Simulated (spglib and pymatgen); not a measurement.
Space group Fm-3m (No. 225); a = b = c = 12.8428 Å, α = β = γ = 90.00°

```
atom  site  symmetry       x       y       z
----  ----  --------  ------  ------  ------
Cs      8c      -43m  0.2500  0.2500  0.2500
Y       4a      m-3m  0.0000  0.0000  0.0000
Tl      4b      m-3m  0.5000  0.5000  0.5000
I      24e      4m.m  0.0000  0.0000  0.2359
```

Q: Compute the powder pattern for Cu Kα radiation (λ = 1.54184 Å).

A: Simulated powder pattern, Cu Kα, λ = 1.54184 Å (kinematic, ideal powder, no thermal factors, no anomalous dispersion; the 30 strongest lines at most, above 1 %, up to 2θ = 90°):

```
2θ (°)  d (Å)  I/Imax (%)             hkl
------  -----  ----------  --------------
13.79   6.421          25           (200)
19.55   4.541          26           (220)
22.97   3.872         6.6           (311)
24.00   3.707          59           (222)
27.79   3.211         100           (400)
30.34   2.946         9.3           (331)
31.14   2.872          13           (420)
34.20   2.622          12           (422)
36.35   2.472         3.9     (333)+(511)
39.70   2.270          75           (440)
42.22   2.140         7.2     (442)+(600)
44.62   2.031         7.7           (620)
46.93   1.936          25           (622)
49.15   1.854          26           (444)
51.30   1.781         4.1           (640)
53.39   1.716         8.3           (642)
54.91   1.672         6.7     (731)+(553)
57.40   1.605          12           (800)
58.86   1.569         4.5           (733)
59.34   1.557         3.9     (644)+(820)
61.24   1.514         3.4     (660)+(822)
63.11   1.473         9.4           (662)
64.95   1.436          32           (840)
72.05   1.311          23           (844)
75.49   1.259         4.6  (862)+(10 2 0)
76.77   1.242         3.9     (773)+(951)
77.19   1.236         6.4  (10 2 2)+(666)
82.23   1.172         3.4        (10 4 2)
85.55   1.135         7.3           (880)
86.79   1.122         3.6  (11 3 1)+(955)
```

Coordinates from mp-1112156 of the Materials Project (computed, not measured). Worked out with spglib and pymatgen to 0.01 Å.
